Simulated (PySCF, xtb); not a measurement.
Al(AsH2)(Me)(OH) (CH6AlAsO), SMILES [AsH2][Al]([CH3])[OH].

xtb with GFN2-xTB at its own geometry gives an orbital gap of 3.54 eV and a dipole moment of 1.16 D.

Coordinates come from a PBE0-D3(BJ)/def2-SVP optimisation. The structure was generated by enumeration; whether it is a known compound was not checked. One conformer was computed; it need not be the lowest.

What does CAM-B3LYP/def2-TZVP in PySCF give? (An estimate is asked for; the answer gives what the named calculation found.)

gap 8.66 eV (levels -8.14 and 0.52 eV), dipole 2.27 D.
